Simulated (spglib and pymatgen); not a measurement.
Sr3LiRuO6 in R-3c

```cif
data_Li6O36Ru6Sr18
_chemical_formula_sum 'Li6 Sr18 Ru6 O36'
_space_group_name_H-M_alt 'R-3c :H'
_space_group_IT_number 167
_space_group_name_Hall '-R 3 2"c'
_cell_length_a 9.73892
_cell_length_b 9.73892
_cell_length_c 11.22255
_cell_angle_alpha 90.000
_cell_angle_beta 90.000
_cell_angle_gamma 120.000
loop_
_atom_site_label
_atom_site_type_symbol
_atom_site_symmetry_multiplicity
_atom_site_Wyckoff_symbol
_atom_site_fract_x
_atom_site_fract_y
_atom_site_fract_z
_atom_site_occupancy
Li1 Li 6 a 0.00000 0.00000 0.25000 1
Sr1 Sr 18 e 0.35830 0.35831 0.25000 1
Ru1 Ru 6 b 0.00000 0.00000 0.00000 1
O1 O 36 f 0.17516 0.15263 0.10516 1
```

How many optical modes are there at Γ, of which symmetry, and which show in IR and Raman spectra?

Point group -3m, 22 atoms in the primitive cell, 66 modes. Γ = 4A1g + 6A2g + 10Eg + 5A1u + 7A2u + 12Eu. Acoustic: A2u + Eu. IR active: 6A2u + 11Eu. Raman active: 4A1g + 10Eg. Silent: 6A2g + 5A1u. (Labels as in phonopy's character tables, standard setting.)

Structure: Materials Project mp-6721, relaxed with DFT. (spglib and pymatgen; tolerance 0.01 Å.)
